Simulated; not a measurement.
# (ZnTe)1(MgSe)2 [001] superlattice, started as zinc blende: phonons and vibrational spectra, part 2 of 2

How does (ZnTe)1(MgSe)2 [001] superlattice, started as zinc blende vibrate, and is this structure a minimum?

DFT LDA, scalar-relativistic, plane waves, PAW.

So far. Step 4 (Relaxing to small forces for the phonons): The largest force component left is 0.82 meV/Å and the pressure is 0.004 GPa, within the tolerances set. The cell now holds 25.99 Å³/atom. The relaxed cell has a, b, c = 4.159, 4.210, 17.812 Å (conventional setting).

The structure was built from a prototype and need not be the compound's stable phase.

## 5. Modes at Γ

The zone centre is the only wavevector solved here; it holds the modes that light can see, as far as symmetry allows. The response to a homogeneous field gives the Born charges and the dielectric tensor, and its change with displacement the Raman tensors.

input.yaml reads:

```yaml
crystal:
  lattice:
    - [2.9771909536, 2.9771909536, 0.0]
    - [-2.94083807, 2.94083807, 0.0]
    - [2.9590145118, 0.0181764418, 8.9062223105]
  atoms:
    - { symbol: Mg, position: [0.3261855886, 0.6738144114, 0.3476288229] }
    - { symbol: Mg, position: [0.6627679783, 0.3372320217, 0.6744640433] }
    - { symbol: Se, position: [0.7455013129, 0.7544986871, 0.5089973742] }
    - { symbol: Se, position: [0.0824887154, 0.4175112846, 0.8350225693] }
    - { symbol: Te, position: [0.4246051158, 0.0753948842, 0.1507897684] }
    - { symbol: Zn, position: [0.0084512892, -0.0084512892, -0.0169025783] }
kpoints:
  mp_grid: { grid: [8, 8, 8] }
hamiltonian:
  xc: lda
scf:
  occupations: { method: fixed }
output:
  eigenvalues: true
phonons:
  method: dfpt
  dielectric: true
  rigid_motions: translations
  raman: true
```

On the command line:

```console
dft run input.yaml --threads 8 --pin off --max-ram 14336MiB --backend cpu --events-out ev --progress --plain --runs-dir out
```

Numbers of over 12 decimals in the logs are rounded to 6 here.

The program printed:

```text
Warning: crystal.symmetry: narrowed to the stabiliser of the run's FFT grids — unitary ops 4 → 1. A phonons.method: dfpt run fills in the rows of the dynamical matrix that it does not solve by its symmetry operations, which is exact only for operations that map its FFT grids onto themselves: filled in by any other, the frequencies could depend on the order in which like atoms are typed, or, by more than the grids' own error, on where the crystal sits among the grids' points. Excluded: 3 operations. The run can therefore solve more perturbations, solve them on more k-points, or both, and cost more. [rest of the remark cut]
Engine: dft, aarch64-unknown-linux-gnu
Pseudopotentials: kind: paw
Pseudopotential: Mg, paw, valence charge 10, recommended cutoff 420 eV (normal), Mg.paw
Pseudopotential: Se, paw, valence charge 16, recommended cutoff 420 eV (normal), Se.paw
Pseudopotential: Te, paw, valence charge 16, recommended cutoff 420 eV (normal), Te.paw
Pseudopotential: Zn, paw, valence charge 12, recommended cutoff 420 eV (normal), Zn.paw
Functional definition: SPW92
  exchange = slater_x
  correlation = pw_c
Crystal: 6 atoms, lattice volume = 155.956 Å³
Basis set: ecut = 420 eV, 3013 PW (Γ), exchange–correlation on 60×60×128 points (8 copies of the dense FFT grid, shifted against one another)
Bands: 48, of which v1, the nominal top of the filled ones, is band 40 counted from 1 (39 counted from 0)
Symmetry: 4 space group operations
k-points: 260 of 512 (irreducible under 1 space group operation, time reversal used)
Non-local potential: Mg, projectors of the file, l = 0: 3, l = 1: 2, l = 2: 1
Non-local potential: Se, projectors of the file, l = 0: 2, l = 1: 2, l = 2: 3, l = 3: 1
Non-local potential: Te, projectors of the file, l = 0: 2, l = 1: 2, l = 2: 2, l = 3: 2
Non-local potential: Zn, projectors of the file, l = 0: 2, l = 1: 2, l = 2: 3, l = 3: 1
PAW form: soft (Blöchl's): semilocal exchange-correlation on the pseudo side does not see the compensation charge
PAW frozen core: Mg, regenerated for the run's functional, and the local potential with it (the file was generated under x = pbe(κ = 0.804, μ = 0.219515), c = pbe(β = 0.066725))
PAW frozen core: Se, regenerated for the run's functional, and the local potential with it (the file was generated under x = pbe(κ = 0.804, μ = 0.219515), c = pbe(β = 0.066725))
PAW frozen core: Te, regenerated for the run's functional, and the local potential with it (the file was generated under x = pbe(κ = 0.804, μ = 0.219515), c = pbe(β = 0.066725))
PAW frozen core: Zn, regenerated for the run's functional, and the local potential with it (the file was generated under x = pbe(κ = 0.804, μ = 0.219515), c = pbe(β = 0.066725))
PAW one-centre angular grid: Mg, 110 points (default); XC on 64 Gauss nodes
PAW one-centre angular grid: Se, 590 points (default); XC on 64 Gauss nodes
PAW one-centre angular grid: Te, 590 points (default); XC on 64 Gauss nodes
PAW one-centre angular grid: Zn, 590 points (default); XC on 64 Gauss nodes
Initial density: superposition of atomic densities (neutral atoms: chi_scale 0, normalization atom), corrected by the library's trained network
Initial wavefunctions: pseudopotential atomic-orbital guess
Functional: x = slater, c = lda
SCF iter   1: F=—  HF=-24648.657785 eV  |F-HF|=—  |Δ(HF+E_count)|=         —  Δρ=5.20e-3  dr2=2.04e-2  ethr=1.77e-3  ⟨swp⟩=5.2  Hψ=39405  notcnv=0  defer=1553
preconditioner: auto → Resta (q_TF=auto, 2.441 Å⁻¹)  ε∞=4.0  [insulator: Δε(μ)=1.480 eV  Ē_g=10.072 eV  n_scr=42 (ndim 8)  ℏωp=17.3 eV  f_vac=0.102  ε∞_Penn≈4.0]
SCF iter   2: F=—  HF=-24648.647621 eV  |F-HF|=—  |Δ(HF+E_count)|=   1.02e-2  Δρ=2.36e-3  dr2=5.27e-3  ethr=2.54e-5  ⟨swp⟩=2.2  Hψ=25540  notcnv=0  defer=1560
SCF iter   3: F=—  HF=-24648.646645 eV  |F-HF|=—  |Δ(HF+E_count)|=   9.76e-4  Δρ=9.17e-4  dr2=8.51e-4  ethr=6.59e-6  ⟨swp⟩=2.0  Hψ=22586  notcnv=0  defer=1560
SCF iter   4: F=—  HF=-24648.646540 eV  |F-HF|=—  |Δ(HF+E_count)|=   1.05e-4  Δρ=4.37e-4  dr2=2.28e-4  ethr=1.06e-6  ⟨swp⟩=2.0  Hψ=15994  notcnv=0  defer=1558
SCF iter   5: F=—  HF=-24648.646455 eV  |F-HF|=—  |Δ(HF+E_count)|=   8.53e-5  Δρ=8.61e-5  dr2=1.49e-5  ethr=2.85e-7  ⟨swp⟩=2.0  Hψ=15233  notcnv=0  defer=1112
SCF iter   6: F=—  HF=-24648.646458 eV  |F-HF|=—  |Δ(HF+E_count)|=   3.58e-6  Δρ=2.62e-5  dr2=1.55e-6  ethr=1.86e-8  ⟨swp⟩=2.0  Hψ=15707  notcnv=0  defer=758
SCF iter   7: F=—  HF=-24648.646458 eV  |F-HF|=—  |Δ(HF+E_count)|=   1.94e-7  Δρ=8.25e-6  dr2=1.91e-7  ethr=1.94e-9  ⟨swp⟩=2.0  Hψ=21705  notcnv=0  defer=672
SCF iter   8: F=—  HF=-24648.646458 eV  |F-HF|=—  |Δ(HF+E_count)|=   3.18e-8  Δρ=2.65e-6  dr2=1.58e-8  ethr=2.39e-10  ⟨swp⟩=2.0  Hψ=21728  notcnv=0  defer=672
SCF iter   9: F=—  HF=-24648.646458 eV  |F-HF|=—  |Δ(HF+E_count)|=   1.86e-9  Δρ=7.75e-7  dr2=1.17e-9  ethr=1.97e-11  ⟨swp⟩=2.0  Hψ=21728  notcnv=0  defer=672
SCF iter  10: F=-24648.646458 eV  HF=-24648.646458 eV  |F-HF|=3.64e-12  |Δ(HF+E_count)|=  2.22e-10  Δρ=1.86e-7  dr2=7.64e-11  ethr=1.00e-12  ⟨swp⟩=13.4  Hψ=93172  notcnv=0
SCF 1 converged in 10 iterations: F = -24648.646458 eV  dr2 = 7.64e-11
[...]
NSCF: frozen V_eff on 4 k-points
DFPT response loops at Γ: preconditioner auto → Resta (q_TF=auto, 2.441 Å⁻¹)  ε∞=6.4 (no band partly filled); β = 1.00, the filter's whole step (`scf.mixing.beta` (0.50) is not read by the response loops at its default; to damp them type it under 1.00, their step now; it binds the ground state too); Broyden in place of MSR1
── the response to a field inside a basis, on 10×10×8 k-points: an SCF that follows is theirs, and a resumed run solves both again ──
Bands: 41, of which v1, the nominal top of the filled ones, is band 40 counted from 1 (39 counted from 0)
k-points: 400
[...]
Eigensolver: Dense (400 Hₖ)
[...]
SCF 1 converged in 8 iterations: F = -24648.592413 eV  dr2 = 4.38e-11
DFPT response loops at Γ: preconditioner auto → Resta (q_TF=auto, 2.441 Å⁻¹)  ε∞=6.2 (no band partly filled); β = 1.00, the filter's whole step (`scf.mixing.beta` (0.50) is not read by the response loops at its default; to damp them type it under 1.00, their step now; it binds the ground state too); Broyden in place of MSR1
DFPT response loops at Γ: mixed as the last ones told, above
```

The job ended after 33 min (8 threads of Arm Neoverse V2, shared host; peak memory 7.7 GiB).

Reading the cycles: dr2 is the Hartree energy of the density residual (eV), the measure of convergence; HF is the Harris–Foulkes estimate of the energy, which meets the free energy F at convergence.

The run was cut off at the time limit after its SCF cycle had converged; no result of it is taken.

The program's message: “Warning: rende”

## 6. Linear response at the zone centre

The zone centre is the only wavevector solved here; it holds the modes that light can see, as far as symmetry allows. No field response is asked.

Changes to input.yaml since step 5:

```diff
@@ -22,4 +22 @@
   method: dfpt
-  dielectric: true
-  rigid_motions: translations
-  raman: true
```

The program printed:

```text
[...]
Crystal: 6 atoms, lattice volume = 155.956 Å³
Basis set: ecut = 420 eV, 3013 PW (Γ), exchange–correlation on 60×60×128 points (8 copies of the dense FFT grid, shifted against one another)
Bands: 48, of which v1, the nominal top of the filled ones, is band 40 counted from 1 (39 counted from 0)
Symmetry: 4 space group operations
[...]
The last average, over the group as it would stand without the narrowing to the FFT grids, took up to 4.086e-5 eV/Å² of the zone centre's force constants
  ASR residual per site (eV/Å²): 4.21e-5 3.70e-5 4.28e-5 3.39e-5 3.22e-5 9.90e-5
  Γ frequencies (cm⁻¹): 0.00 0.00 0.00 52.88 55.15 62.13 74.94 127.25 140.47 188.75 189.14 201.10 250.18 269.86 270.11 284.37 288.29 319.11
  non-analytic LO–TO correction: not included (Born effective charges unavailable; polar crystals: no LO–TO splitting at Γ)
[key lines of the parts left out:]
SCF converged after 10 iterations
Free energy (F): -24648.646458 eV
Fermi energy:    5.679308 eV
```

Run time: 6.6 min. Hardware: 8 threads; peak memory 5.6 GiB; 50 min of CPU time.

This step gave:

```yaml
sum_rule_residual_before_enforcement: 9.90e-5 eV/Å²
point_group: mm2
highest_optical_mode_at_the_zone_centre_no_lo_to_term: 319.1 cm⁻¹
lowest_optical_zone_centre_mode: 52.88 cm⁻¹
```

Without the LO-TO term. Patterns of degenerate modes are one choice out of their space. Modes at Γ, with each element's share of the kinetic energy:

```tsv
mode	frequency (cm⁻¹)	symmetry	Mg %	Se %	Te %	Zn %
1	0.0	acoustic	12	40	32	16
2	0.0	acoustic	12	40	32	16
3	0.0	acoustic	12	40	32	16
4	52.9	B2	15	42	25	18
5	55.1	B1	9	21	41	29
6	62.1	B1	19	61	11	10
7	74.9	B2	23	68	6	3
8	127.2	A1	6	56	27	11
9	140.5	A1	6	58	27	9
10	188.8	B1	0	55	0	45
11	189.1	B2	0	0	37	63
12	201.1	A1	1	26	11	62
13	250.2	B1	84	1	16	0
14	269.9	B2	75	25	0	0
15	270.1	B1	76	23	0	0
16	284.4	B2	75	25	0	0
17	288.3	A1	82	16	1	2
18	319.1	A1	93	4	3	0
```

Displacements in mode 4 (52.9 cm⁻¹), the largest set to 1:
```
Mg1  1.00  1.00  0.00
Mg2  0.27  0.27  0.00
Se3  0.95  0.95  0.00
Se4  0.20  0.20  0.00
Te5 -0.59 -0.59  0.00
Zn6 -0.70 -0.70  0.00
```

Displacements in mode 6 (62.1 cm⁻¹), the largest set to 1:
```
Mg1  0.28 -0.28  0.00
Mg2 -1.00  1.00  0.00
Se3 -0.99  0.99  0.00
Se4  0.29 -0.29  0.00
Te5  0.34 -0.34  0.00
Zn6  0.45 -0.45  0.00
```

Before it was imposed, the acoustic sum rule was missed by 9.9e-5 eV/Å². Small misses are needed for a sound result but don't prove that mesh and cutoff are converged. The lowest optical mode is real, 52.9 cm⁻¹.

## 7. Isotope substitution, element Mg, natural mass 24.305 amu

An isotope changes the mass and not the force constants, so no new electronic calculation is needed; the shifts show which modes move this element.

The same force constants with the mass of Mg changed from 24.305 to 25.983 u (phonopy, no LO-TO term). Both lists are sorted by frequency; levels can cross, so a row need not hold one and the same mode. Modes under 3 cm⁻¹ are left out. Isotope shifts, by row:

```tsv
q	rank	natural mass (cm⁻¹)	changed mass (cm⁻¹)
0 0 0	4	52.88	52.61
0 0 0	5	55.15	54.98
0 0 0	6	62.13	61.73
0 0 0	7	74.94	74.34
0 0 0	8	127.2	127
0 0 0	9	140.5	140.2
0 0 0	10	188.8	188.8
0 0 0	11	189.1	189.1
0 0 0	12	201.1	201
0 0 0	13	250.2	243.3
0 0 0	14	269.9	263.3
0 0 0	15	270.1	263.4
0 0 0	16	284.4	277.4
0 0 0	17	288.3	280.6
0 0 0	18	319.1	309.4
```

A mode of this element alone would shift by -3.28 %. The highest zone-centre frequency without the field goes from 319.1 to 309.4 cm⁻¹ (-3.0 %). The product of the frequency ratios over all optical modes at Γ is 0.829; the product rule, (m/m′)^(3k/2) (M′/M)^(3/2) with k = 2 such atoms and M the mass of the cell, gives 0.829.

## 8. Another isotope, element Se, natural mass 78.971 amu

The same for Se, from 78.97 to 81.92 u.

The same force constants with the mass of Se changed from 78.971 to 81.917 u (phonopy, no LO-TO term). Both lists are sorted by frequency; levels can cross, so a row need not hold one and the same mode. Modes under 3 cm⁻¹ are left out. Isotope shifts, by row:

```tsv
q	rank	natural mass (cm⁻¹)	changed mass (cm⁻¹)
0 0 0	4	52.88	52.47
0 0 0	5	55.15	54.94
0 0 0	6	62.13	61.44
0 0 0	7	74.94	74.01
0 0 0	8	127.2	125.9
0 0 0	9	140.5	139
0 0 0	10	188.8	186.9
0 0 0	11	189.1	189.1
0 0 0	12	201.1	200.2
0 0 0	13	250.2	250.2
0 0 0	14	269.9	268.6
0 0 0	15	270.1	269
0 0 0	16	284.4	283.1
0 0 0	17	288.3	287.5
0 0 0	18	319.1	318.9
```

A mode of this element alone would shift by -1.81 %. The highest zone-centre frequency without the field goes from 319.1 to 318.9 cm⁻¹ (-0.1 %). The product of the frequency ratios over all optical modes at Γ is 0.916; the product rule, (m/m′)^(3k/2) (M′/M)^(3/2) with k = 2 such atoms and M the mass of the cell, gives 0.916.

## 9. Isotope substitution, element Te, natural mass 127.6 amu

The same for Te, from 127.60 to 129.91 u.

The same force constants with the mass of Te changed from 127.600 to 129.906 u (phonopy, no LO-TO term). Both lists are sorted by frequency; levels can cross, so a row need not hold one and the same mode. Modes under 3 cm⁻¹ are left out. Isotope shifts, by row:

```tsv
q	rank	natural mass (cm⁻¹)	changed mass (cm⁻¹)
0 0 0	4	52.88	52.76
0 0 0	5	55.15	54.94
0 0 0	6	62.13	62.07
0 0 0	7	74.94	74.9
0 0 0	8	127.2	126.9
0 0 0	9	140.5	140.1
0 0 0	10	188.8	188.5
0 0 0	11	189.1	188.8
0 0 0	12	201.1	200.9
0 0 0	13	250.2	249.8
0 0 0	14	269.9	269.9
0 0 0	15	270.1	270.1
0 0 0	16	284.4	284.4
0 0 0	17	288.3	288.3
0 0 0	18	319.1	319
```

A mode of this element alone would shift by -0.89 %. The highest zone-centre frequency without the field goes from 319.1 to 319.0 cm⁻¹ (-0.0 %). The product of the frequency ratios over all optical modes at Γ is 0.982; the product rule, (m/m′)^(3k/2) (M′/M)^(3/2) with k = 1 such atoms and M the mass of the cell, gives 0.982.

## 10. Isotope substitution, element Zn, natural mass 65.38 amu

The same for Zn, from 65.38 to 67.92 u.

The same force constants with the mass of Zn changed from 65.380 to 67.925 u (phonopy, no LO-TO term). Both lists are sorted by frequency; levels can cross, so a row need not hold one and the same mode. Modes under 3 cm⁻¹ are left out. Isotope shifts, by row:

```tsv
q	rank	natural mass (cm⁻¹)	changed mass (cm⁻¹)
0 0 0	4	52.88	52.69
0 0 0	5	55.15	54.83
0 0 0	6	62.13	62.02
0 0 0	7	74.94	74.9
0 0 0	8	127.2	127
0 0 0	9	140.5	140.2
0 0 0	10	188.8	186.9
0 0 0	11	189.1	187.2
0 0 0	12	201.1	198.8
0 0 0	13	250.2	250.2
0 0 0	14	269.9	269.9
0 0 0	15	270.1	270.1
0 0 0	16	284.4	284.4
0 0 0	17	288.3	288.2
0 0 0	18	319.1	319.1
```

A mode of this element alone would shift by -1.89 %. The highest zone-centre frequency without the field goes from 319.1 to 319.1 cm⁻¹ (+0.0 %). The product of the frequency ratios over all optical modes at Γ is 0.953; the product rule, (m/m′)^(3k/2) (M′/M)^(3/2) with k = 1 such atoms and M the mass of the cell, gives 0.953.

## 11. Summary of results

```
space group after relaxation (within 0.01 Å)            : Imm2
volume per atom                                         : 26.0 Å³
gap on the k-mesh                                       : 1.47 eV
highest optical mode at the zone centre (no LO-TO term) : 319 cm⁻¹
lowest optical zone-centre mode                         : 52.9 cm⁻¹
imaginary modes at Γ (the only wavevector solved)       : none
```

In words: The structure is stable against zone-centre distortions, since no mode there is imaginary; other wavevectors were not solved, so zone-boundary instabilities are untested. Without the field, the optical modes at Γ span 53 to 319 cm⁻¹. No dispersion was computed. The highest mode in this list at Γ, 319.1 cm⁻¹, is mostly motion of Mg (93 % of the kinetic energy). Spin-orbit coupling is left out, which can matter for the heavy elements here. The starting cell was built on a prototype and not taken from a measurement, so the phase need not exist. These are harmonic frequencies at zero temperature: anharmonic shifts, linewidths and thermal expansion are left out.

[Logs are printed without paths, hosts, clocks, repeated set-up lines and the standing remarks that a program may print on its own settings, such as how far it seeks lower states.]

[Hosts, paths, dates, database ids (printed as entryN), source tags and the programs' standing remarks are cut or masked in the printed files.]
